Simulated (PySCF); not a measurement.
Gas-phase reaction: 2 GeH3 + Si + 2 HCl ⇌ H3SiGeH3 + GeH2Cl2

Computed with PySCF (xtb for GFN2) and rigid-rotor harmonic-oscillator thermochemistry at 1 bar. † marks an energy on the PBE0/def2-TZVP geometry and frequencies; other levels use their own. MP2 freezes the core. Open shells (unrestricted): GeH3 (multiplicity 2), Si (multiplicity 3); the rest are closed-shell singlets. GFN2 has no spin-polarisation term. Spin-orbit splitting is ignored; it lowers the true energy and changes the entropy of Si. Ge: all electrons, no relativistic terms. GeH3: computed as isolated molecules; such fragments, hydroxides, amides, oligomers or adducts are transient or little studied in the gas. MP2 isn't extrapolated to the basis-set limit.

GFN2-xTB gives ΔH°(298 K) = -1007 kJ.

Question: What do PBE/def2-TZVP†, MP2/def2-SVP†, r2SCAN/def2-TZVP† give?

Answer: PBE/def2-TZVP†: -806 kJ; MP2/def2-SVP†: -773 kJ; r2SCAN/def2-TZVP†: -820 kJ. For scale, ΔH°(298 K) is -1007 kJ at this level, -825 kJ at ωB97M-V/def2-TZVP†, and runs from -1007 to -647 kJ over the 20 levels computed († marks an energy on the PBE0/def2-TZVP geometry).
